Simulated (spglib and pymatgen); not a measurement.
Simulated powder pattern, Cu Kα1, λ = 1.54056 Å (kinematic, ideal powder, no thermal factors, no anomalous dispersion; the 14 strongest lines at most, above 1 %, up to 2θ = 90°):

| 2θ (°) | I/Imax (%) |
|---|---|
| 24.45 | 65 |
| 28.76 | 100 |
| 34.85 | 12 |
| 38.10 | 9.0 |
| 43.04 | 24 |
| 45.79 | 53 |
| 50.12 | 66 |
| 56.53 | 8.8 |
| 58.81 | 13 |
| 68.15 | 15 |
| 70.21 | 18 |
| 73.59 | 8.7 |
| 78.89 | 8.0 |
| 80.84 | 13 |

Q: To which candidate does the pattern belong?
A) Dy2CdS4, Fd-3m, origin choice 1 (No. 227), a = b = c = 11.2389 Å, α = β = γ = 90.00°
B) CrAuS2, R-3m, hexagonal axes (No. 166), a = b = 3.5412 Å, c = 21.3241 Å, α = β = 90.00°, γ = 120.00°
C) KCr5S8, C2/m (No. 12), a = 17.9809 Å, b = 3.4935 Å, c = 8.7044 Å, α = γ = 90.00°, β = 105.45°
D) Cr2CdS4, Fd-3m, origin choice 1 (No. 227), a = b = c = 10.2880 Å, α = β = γ = 90.00°

A: D, Cr2CdS4, Fd-3m, origin choice 1 (No. 227), a = b = c = 10.2880 Å, α = β = γ = 90.00°

Other candidates: CrAuS2, DFT-relaxed, Materials Project mp-7113; KCr5S8, DFT-relaxed, Materials Project mp-12178; Dy2CdS4, DFT-relaxed, Materials Project mp-16267.

Coordinates from mp-4338 of the Materials Project (computed, not measured). Worked out with spglib and pymatgen to 0.01 Å.
